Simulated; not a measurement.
Si(OMe)(SiH3) (CH₆OSi₂), SMILES [SiH3][Si]OC (connectivity only; charge and spin as stated), neutral, multiplicity 1.

The structure is a stationary point at B3LYP-D3(BJ)/def2-SVP. The structure was generated by enumeration; whether it is a known compound was not checked. One conformer was computed; it need not be the lowest.

Two levels are set side by side: PBE/def2-SVPD and PBE0/def2-SVPD. Energy differences of separate SCF runs at the same geometry; the states with an electron removed or added have multiplicity 2 and 2. Differences are taken from unrounded values.

```tsv
quantity	PBE0
vertical ionisation energy (eV)	7.98
vertical electron affinity (eV)	0.73
vertical singlet–triplet gap (eV)	1.34
```

### Question
What does PBE give, and how far is it from PBE0? (Estimate from the structure and the level; the computed values follow.)

### Answer

| quantity | PBE | PBE minus PBE0 |
|---|---|---|
| vertical ionisation energy (eV) | 7.88 | -0.11 |
| vertical electron affinity (eV) | 0.68 | -0.05 |
| vertical singlet–triplet gap (eV) | 1.39 | 0.05 |
